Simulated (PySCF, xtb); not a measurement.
Al(Me)3(NH3) (C3H12AlN), SMILES [CH3][Al]([CH3])([CH3])<-[NH3] (connectivity only; charge and spin as stated), neutral, multiplicity 1. Other conformers were not sampled.

Harmonic wavenumbers (cm⁻¹) from GFN2-xTB run with xtb 6.7.1 at its own minimum, in rising order: 49, 82, 84, 107, 107, 110, 134, 134, 161, 322, 339, 339, 468, 492, 492, 493, 537, 538, 637, 686, 686, 1188, 1341, 1342, 1343, 1479, 1479, 1487, 1491, 1494, 1494, 1499, 1500, 2908, 2914, 2914, 2917, 2917, 2920, 2942, 2942, 2944, 3411, 3427, 3428.

Q: What does B3LYP-D3(BJ)/def2-SVP in PySCF 2.14.0 give at its own minimum? (An estimate is asked for; the answer gives what the named calculation found.)

A: 91, 108, 112, 112, 132, 132, 167, 167, 176, 386, 513, 513, 514, 558, 603, 603, 665, 665, 714, 753, 753, 1208, 1216, 1216, 1221, 1430, 1430, 1434, 1442, 1442, 1442, 1624, 1624, 2991, 2991, 2994, 3066, 3067, 3067, 3072, 3072, 3073, 3454, 3571, 3571. Paired by order, the mean absolute difference is 84 cm⁻¹ and the zero-point energies are 86.8 and 90.3 kcal/mol.
